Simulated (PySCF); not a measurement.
Metal–ligand bonds in Cd(F)1–Y. Isolated molecules, 0 K electronic values unless said otherwise. One relaxed conformer stands for each flexible species; it need not be the lowest. Multiplicities are imposed; where one is given, others were not computed. Strings in code marks are SMILES.

The LUMO from two functionals at the same geometries (BP86-D3(BJ)/def2-SVP), both in PySCF: PBE-D3(BJ)/def2-TZVP and TPSSh-D3(BJ)/def2-TZVP. 

```csv
species,PBE-D3(BJ)/def2-TZVP (eV),TPSSh-D3(BJ)/def2-TZVP (eV)
Y = Cl,-3.32,-2.77
Y = OH ([Cd(F)(OH)]),-2.90,-2.34
Y = OCH3 ([Cd(F)(OCH3)]),-2.89,-2.33
Y = N(CH3)2 ([Cd(F)(N(CH3)2)]),-2.34,-1.80
```

Over these rows, drawn at random from the members with no instability flagged (it was tested for open shells, ions and some series alone), PBE minus TPSSh-D3(BJ): mean -0.55 eV, from -0.56 eV to -0.54 eV.
